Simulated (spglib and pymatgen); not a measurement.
An unreduced description of a crystal follows.

```
CoSn3
1.0
   14.08173     5.27594    -9.18475
    6.73624    -0.31269     5.82529
   11.53076     1.21184   -13.26888
Co Sn
8 24
Cartesian
  9.55445   0.76355  -6.44320
 12.92257   0.60720  -3.53055
  5.47313   0.07945   1.64756
 25.29655   5.01723 -10.78698
  2.10501   0.23580  -1.26508
 17.84711   4.48949  -5.60886
 14.47899   4.64583  -8.52151
 21.92843   5.17358 -13.69962
 21.23783   4.96377 -16.32022
 12.23546   2.25776  -1.48311
 18.53421   2.83892  -7.65630
 14.32637   1.65745 -11.91336
 10.24505   0.97336  -3.82260
 26.35638   5.84519 -15.36267
 11.06748   2.19716 -10.58581
  7.71665   2.46752  -5.39083
 12.96595   3.21221  -4.37889
 21.34244   3.69693  -8.75533
 18.89374   5.31806 -10.19597
 22.80126   4.04989 -11.37469
 30.02578   5.73927 -16.23037
 19.49918   2.25863 -11.03360
 15.40465   1.57516  -2.95426
 10.52808   3.30898  -6.49445
 20.52463   4.12333  -5.31681
 16.31678   2.94186  -9.57387
  9.42724   1.39976  -0.38408
  6.98296   1.52961  -2.49046
 17.05048   3.87976 -12.47424
 19.22143   5.36726 -13.95348
 15.36502   3.52153  -6.18516
 13.50535   2.10039  -8.47025
```

What is the symmetry of this crystal? Give space group, standard cell and sites.

Tetragonal, point group 4/mmm, Pearson symbol tI64; the primitive cell holds 32 atoms. Sites, in one of the equivalent choices of origin:

Space group I4₁/acd, origin choice 1 (No. 142); a = b = 6.301 Å, c = 34.096 Å, α = β = γ = 90.00°

```tsv
atom	site	symmetry	x	y	z
Co	16d	2..	0.0000	0.0000	0.0398
Sn	16f	..2	0.1646	0.1646	0.2500
Sn	32g	1	0.1802	0.3178	0.0827
```

The structure is the DFT-relaxed one (GGA, GGA+U or r2SCAN) of Materials Project entry mp-985707. Analysis: spglib and pymatgen, 0.01 Å.
